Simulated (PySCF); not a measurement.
Gas-phase reaction: 3 GaOH + 2 H₂ + N₂ = 2 GaNH₂ + Ga(OH)₃

Computed with PySCF (xtb for GFN2) and rigid-rotor harmonic-oscillator thermochemistry at 1 bar. † marks an energy on the PBE0/def2-TZVP geometry and frequencies; other levels use their own. CCSD(T) freezes the core. 6-31G* has spherical d functions here. All species are closed-shell singlets. B3LYP is the form with VWN-RPA correlation. Ga: all electrons, no relativistic terms. GaOH, GaNH₂, Ga(OH)₃: computed as isolated molecules; such fragments, hydroxides, amides, oligomers or adducts are transient or little studied in the gas. CCSD(T) isn't extrapolated to the basis-set limit; its ΔH°(298 K) is -74.7 kJ in def2-SVP and -107.7 kJ in def2-TZVPP. The harmonic model lacks anharmonicity and excited electronic states, which grow with temperature; levels with a mode under 35 cm⁻¹ are left out. Warning, point group unlike the PBE0 one: GaOH (GFN2-xTB).

ΔH° and ΔS° at 298 K: B3LYP/6-31G* -34 kJ, -372 J/K; B3LYP/def2-TZVP† -59 kJ, -375 J/K; CCSD(T)/def2-SVP† -75 kJ, -375 J/K; GFN2-xTB -66 kJ, -320 J/K; HF/def2-TZVP† -54 kJ, -375 J/K.

Q: With the heat capacities included, give log10 K (1 bar) at 800, 1000, 1200, 1600, 2000 K from B3LYP/6-31G*, B3LYP/def2-TZVP†, CCSD(T)/def2-SVP†, GFN2-xTB, HF/def2-TZVP†.

A: 
```json
[
 {"T (K)": "800", "B3LYP/6-31G*": "-17.4", "B3LYP/def2-TZVP†": "-15.9", "CCSD(T)/def2-SVP†": "-14.9", "GFN2-xTB": "-12.5", "HF/def2-TZVP†": "-16.2"},
 {"T (K)": "1000", "B3LYP/6-31G*": "-17.8", "B3LYP/def2-TZVP†": "-16.6", "CCSD(T)/def2-SVP†": "-15.8", "GFN2-xTB": "-13.4", "HF/def2-TZVP†": "-16.9"},
 {"T (K)": "1200", "B3LYP/6-31G*": "-18.0", "B3LYP/def2-TZVP†": "-17.1", "CCSD(T)/def2-SVP†": "-16.4", "GFN2-xTB": "-13.9", "HF/def2-TZVP†": "-17.4"},
 {"T (K)": "1600", "B3LYP/6-31G*": "-18.2", "B3LYP/def2-TZVP†": "-17.6", "CCSD(T)/def2-SVP†": "-17.1", "GFN2-xTB": "-14.6", "HF/def2-TZVP†": "-17.8"},
 {"T (K)": "2000", "B3LYP/6-31G*": "-18.3", "B3LYP/def2-TZVP†": "-17.9", "CCSD(T)/def2-SVP†": "-17.5", "GFN2-xTB": "-14.9", "HF/def2-TZVP†": "-18.0"}
]
```
